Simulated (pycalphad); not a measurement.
# Phase fractions of Al-10.51Sn-14.49Zn (at.%)

CALPHAD calculation (pycalphad, COST 507 light-alloy database (1999)), 1 atm. The database dates from 1999; later assessments differ in places, in temperatures and in the compounds included. Amounts are mole fractions of atoms.

```json
[
 {"T (K)": "850", "liquid": "1.000", "fcc": "-", "hcp (Zn)": "-", "bct (Sn)": "-"},
 {"T (K)": "810", "liquid": "0.521", "fcc": "0.479", "hcp (Zn)": "-", "bct (Sn)": "-"},
 {"T (K)": "770", "liquid": "0.345", "fcc": "0.655", "hcp (Zn)": "-", "bct (Sn)": "-"},
 {"T (K)": "730", "liquid": "0.271", "fcc": "0.729", "hcp (Zn)": "-", "bct (Sn)": "-"},
 {"T (K)": "690", "liquid": "0.229", "fcc": "0.771", "hcp (Zn)": "-", "bct (Sn)": "-"},
 {"T (K)": "650", "liquid": "0.202", "fcc": "0.798", "hcp (Zn)": "-", "bct (Sn)": "-"},
 {"T (K)": "610", "liquid": "0.182", "fcc": "0.818", "hcp (Zn)": "-", "bct (Sn)": "-"},
 {"T (K)": "570", "liquid": "0.166", "fcc": "0.834", "hcp (Zn)": "-", "bct (Sn)": "-"},
 {"T (K)": "530", "liquid": "0.150", "fcc": "0.836", "hcp (Zn)": "0.014", "bct (Sn)": "-"},
 {"T (K)": "490", "liquid": "0.129", "fcc": "0.804", "hcp (Zn)": "0.067", "bct (Sn)": "-"},
 {"T (K)": "450", "liquid": "-", "fcc": "0.785", "hcp (Zn)": "0.109", "bct (Sn)": "0.106"},
 {"T (K)": "410", "liquid": "-", "fcc": "0.772", "hcp (Zn)": "0.122", "bct (Sn)": "0.106"},
 {"T (K)": "370", "liquid": "-", "fcc": "0.763", "hcp (Zn)": "0.131", "bct (Sn)": "0.106"}
]
```
